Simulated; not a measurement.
Output of an unnamed-code run (abridged):

```
WARN basis.ecutwfc = 420 eV, the default
WARN dft: RAYON_NUM_THREADS=1 ignored (pool sized by the plan → 1); use --threads N
scf.n_bands auto-derived: 40 (N_el = 64.0; filled up to band 32; 39 by the electrons, moments and atoms)
Pseudopotentials: kind: paw
Pseudopotential: Lu, paw, valence charge 25
Pseudopotential: In, paw, valence charge 13
Crystal: 4 atoms, lattice volume = 94.358 Å³
Basis set: ecut = 420 eV, 1839 PW (Γ), exchange–correlation on 64×64×64 points (8 copies of the dense FFT grid, shifted against one another)
Bands: 40, of which v1, the nominal top of the filled ones, is band 32 counted from 1 (31 counted from 0)
Symmetry: 48 space group operations
Space group: Pm-3m (ITA 221), of the structure as read, at distance tolerance 4.6e-5 Å
k-points: 20 of 216
PAW frozen core: Lu, regenerated for the run's functional, and the local potential with it
PAW frozen core: In, regenerated for the run's functional, and the local potential with it
Initial density: superposition of atomic densities (neutral atoms: chi_scale 0, normalization atom), corrected by the library's trained network
Initial wavefunctions: pseudopotential atomic-orbital guess
Eigensolver: davidson
Functional: x = pbesol(κ = 0.804, μ = 0.12345679012345678), c = pbesol(β = 0.046)
SCF iter   1: F=—  HF=-31189.320015 eV  |F-HF|=—  |Δ(HF+E_count)|=         —  Δρ=3.65e-3  dr2=1.92e-2  ethr=1.77e-3  ⟨swp⟩=7.5  Hψ=3621  notcnv=0  defer=1
all-band conjugate gradients solve this SCF's bands
preconditioner: auto → Kerker (q_TF=auto, 2.557 Å⁻¹)
SCF iter   2: F=—  HF=-31189.311763 eV  |F-HF|=—  |Δ(HF+E_count)|=   8.25e-3  Δρ=1.91e-3  dr2=7.37e-3  ethr=3.00e-5  ⟨swp⟩=2.0  Hψ=1525  notcnv=0
SCF iter   3: F=—  HF=-31189.310183 eV  |F-HF|=—  |Δ(HF+E_count)|=   1.58e-3  Δρ=6.45e-4  dr2=7.14e-4  ethr=1.15e-5  ⟨swp⟩=2.0  Hψ=1370  notcnv=0
SCF iter   4: F=—  HF=-31189.310133 eV  |F-HF|=—  |Δ(HF+E_count)|=   5.00e-5  Δρ=5.82e-4  dr2=4.39e-4  ethr=1.12e-6  ⟨swp⟩=3.0  Hψ=1657  notcnv=0
SCF iter   5: F=—  HF=-31189.309796 eV  |F-HF|=—  |Δ(HF+E_count)|=   3.37e-4  Δρ=1.70e-4  dr2=2.35e-5  ethr=6.86e-7  ⟨swp⟩=3.0  Hψ=1646  notcnv=0
SCF iter   6: F=—  HF=-31189.309782 eV  |F-HF|=—  |Δ(HF+E_count)|=   1.40e-5  Δρ=5.65e-5  dr2=3.34e-6  ethr=3.67e-8  ⟨swp⟩=2.5  Hψ=1539  notcnv=0
SCF iter   7: F=—  HF=-31189.309781 eV  |F-HF|=—  |Δ(HF+E_count)|=   1.24e-6  Δρ=1.34e-5  dr2=2.16e-7  ethr=5.22e-9  ⟨swp⟩=2.5  Hψ=1661  notcnv=0
SCF iter   8: F=-31189.309781 eV  HF=-31189.309781 eV  |F-HF|=2.63e-8  |Δ(HF+E_count)|=   6.98e-8  Δρ=5.96e-6  dr2=3.35e-8  ethr=1.56e-10  ⟨swp⟩=8.3  Hψ=4747  notcnv=0
SCF 1 converged in 8 iterations: F = -31189.309781 eV  dr2 = 3.35e-8
SCF converged after 8 iterations
Free energy (F): -31189.309781 eV
Harris-Foulkes:  -31189.309781 eV  (|F-HF|=2.63e-8)
Internal energy: -31189.217721 eV  (E = F + TS)
E sigma→0 (E₀):  -31189.263751 eV
Entropy (-TS):   -0.092060 eV (-23.015 meV/atom)
Fermi energy:    13.113898 eV
--- Per-component energies (eV) ---
  E_band       = 7.376107
  E_kinetic    = 1150.002763
  E_local      = -9990.225544  (includes V_loc(G=0)·N_el)
  E_nonlocal   = 1683.632274
  E_hartree    = 4138.640926
  E_xc         = -860.312407
  E_vxc        = -561.437155  (∫ρ·V_xc dr)
  E_paw        = -19502.876923  (= ΣΔE_a)
  E_vpaw       = -551.869864  (= ΣTr[D̂ρ^β])
  E_aug_tail   = 0.000116  (compensation charges beyond the density's cutoff)
  E_ewald      = -7809.978801
  E_core_change = 1.899875  (= ΣΔE_core)
  E_smearing   = -0.092060  (= −TS)
  E_closure    = 0.000000  (closes the sum)
  Σ components = -31189.309781   (vs F -31189.309781, Δ=0.00e0)
--- Forces (eV/Å), atoms counted from 1 ---
  atom   1  Lu    -0.00000000     0.00000000     0.00000000
   [... zero for the other atoms too ...]
  max |Σ_I F_I| component: 7.40e-29 eV/Å
--- Stress (GPa, compression-positive) ---
       -1.157872       0.000000       0.000000
       -0.000000      -1.157872       0.000000
        0.000000      -0.000000      -1.157872
  P = ⅓ Tr σ = -1.1579 GPa (-11.579 kbar)
  The stress holds the Pulay correction. Without it, at fixed plane waves, as pw.x and ABINIT print it: P = -1.2029 GPa
--- Band table (eV; the first three rows and the last of 20) ---
  k-point 0: bands = ["-43.4396", "-14.1291", "-14.1291", "-14.1291", "-1.7502", "-1.7351", "-1.7351", "-1.7351", "-1.5269", "-1.5269", "-1.3547", "-1.3547", "-1.3547", "-1.2544", "-1.2544", "-1.0830", "-1.0569", "-1.0569", "-1.0569", "3.3323", [...]
  k-point 1: bands = ["-43.4395", "-14.1340", "-14.1293", "-14.1293", "-1.7262", "-1.7182", "-1.6962", "-1.6962", "-1.5177", "-1.4982", "-1.3636", "-1.3517", "-1.3517", "-1.2780", "-1.2537", "-1.1055", "-1.1055", "-1.1050", "-1.0568", "3.5649", [...]
  k-point 2: bands = ["-43.4395", "-14.1436", "-14.1296", "-14.1296", "-1.7069", "-1.6393", "-1.5883", "-1.5883", "-1.4962", "-1.4264", "-1.3829", "-1.3504", "-1.3504", "-1.3435", "-1.2543", "-1.2279", "-1.2279", "-1.1616", "-1.0568", "4.2510", [...]
  k-point 19: bands = ["-43.4392", "-14.1418", "-14.1418", "-14.1418", "-1.6206", "-1.6058", "-1.6058", "-1.6058", "-1.5135", "-1.5135", "-1.5135", "-1.3295", "-1.3295", "-1.3295", "-1.2926", "-1.2926", "-1.0910", "-1.0910", "-1.0910", "7.7374", [...]
```

The structure:

```
CELL_PARAMETERS angstrom
      4.55260     0.00000     0.00000
      0.00000     4.55260     0.00000
      0.00000     0.00000     4.55260
ATOMIC_POSITIONS crystal
  Lu 0.00000 0.00000 0.00000
  In 0.00000 0.50000 0.50000
  In 0.50000 0.00000 0.50000
  In 0.50000 0.50000 0.00000
```

**Question.** What input produced this log?

**Answer.** Other spellings and defaults could give the same log, and not every line can be read from it. The input that was run (DFT, PBEsol, plane waves, default PAW files made with PBE):

Input for a build of the unnamed code from before 0.2:
```yaml
# LuIn3
crystal:
  lattice:
    - [4.552600, 0.000000, 0.000000]
    - [0.000000, 4.552600, 0.000000]
    - [0.000000, 0.000000, 4.552600]
  atoms:
    - { symbol: Lu, position: [0.000000, 0.000000, 0.000000] }
    - { symbol: In, position: [0.000000, 0.500000, 0.500000] }
    - { symbol: In, position: [0.500000, 0.000000, 0.500000] }
    - { symbol: In, position: [0.500000, 0.500000, 0.000000] }
kpoints:
  mp_grid: { grid: [6, 6, 6] }
hamiltonian:
  xc: pbesol
  pseudopotentials: { kind: paw }
scf:
  occupations: { method: fermi_dirac, width: 0.01 Ry }
output:
  forces: true
  eigenvalues: true
  stress: true
```

The starting cell comes from a database of published, mostly measured structures (it also holds non-ambient and calculated ones), without a prior relaxation at this level. Spin-orbit coupling is off. The unnamed code's pressure includes its estimate of the finite-basis (Pulay) stress.

The unnamed code is a first-principles code.
